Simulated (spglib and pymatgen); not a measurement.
```cif
data_Au4Si4Y2
_chemical_formula_sum 'Y2 Si4 Au4'
_space_group_name_H-M_alt 'I4/mmm'
_space_group_IT_number 139
_space_group_name_Hall '-I 4 2'
_cell_length_a 4.23973
_cell_length_b 4.23973
_cell_length_c 10.20803
_cell_angle_alpha 90.000
_cell_angle_beta 90.000
_cell_angle_gamma 90.000
loop_
_atom_site_label
_atom_site_type_symbol
_atom_site_symmetry_multiplicity
_atom_site_Wyckoff_symbol
_atom_site_fract_x
_atom_site_fract_y
_atom_site_fract_z
_atom_site_occupancy
Y1 Y 2 a 0.00000 0.00000 0.00000 1
Si1 Si 4 e 0.00000 0.00000 0.38808 1
Au1 Au 4 d 0.00000 0.50000 0.25000 1
```

Describe the stacking of atomic layers parallel to (110) and the surface mesh of an ideal cut.

Surface mesh 5.919 Å × 5.919 Å, angle 119.1°, area 30.60 Å². The stacking repeats (up to a lateral shift) every 2.998 Å. Layers (atoms within 0.1 Å grouped), per mesh:

```tsv
layer	height (Å)	atoms	gap to next (Å)
1	0.00	Au2	1.50
2	1.50	Si2 Y	1.50
```

Structure: Materials Project mp-570452, relaxed with DFT. Worked out with spglib and pymatgen to 0.01 Å.
